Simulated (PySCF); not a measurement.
Gas-phase reaction: 2 SiH + H2SiO = H3SiOH + 2 Si

Computed with PySCF and rigid-rotor harmonic-oscillator thermochemistry at 1 bar. † marks an energy on the PBE0/def2-TZVP geometry and frequencies; other levels use their own. CCSD(T) freezes the core. 6-31G* has spherical d functions here. Open shells (unrestricted): SiH (multiplicity 2), Si (multiplicity 3); the rest are closed-shell singlets. Spin-orbit splitting is ignored; it lowers the true energy and changes the entropy of SiH, Si. B3LYP is the form with VWN-RPA correlation. H2SiO, H3SiOH: computed as isolated molecules; such fragments, hydroxides, amides, oligomers or adducts are transient or little studied in the gas. CCSD(T) isn't extrapolated to the basis-set limit. Warning, large T1 diagnostic: H2SiO (CCSD(T)/def2-SVP†).

| level | ΔH°(298 K), kJ |
|---|---|
| B3LYP/def2-TZVP† | [?] |
| BLYP/def2-TZVP† | [?] |
| CCSD(T)/def2-SVP† | [?] |
| HF/6-31G* | -131 |
| HF/def2-TZVP† | -124 |
| PBE/def2-SVP | -7 |
| PBE0/def2-QZVP† | [?] |
| r2SCAN/def2-TZVP† | -22 |
| ωB97X-V/def2-TZVP† | -12 |

Task: Fill in the missing entries.

Result: 
- B3LYP/def2-TZVP†, ΔH°(298 K), kJ: -2
- BLYP/def2-TZVP†, ΔH°(298 K), kJ: 24
- CCSD(T)/def2-SVP†, ΔH°(298 K), kJ: -50
- PBE0/def2-QZVP†, ΔH°(298 K), kJ: -31
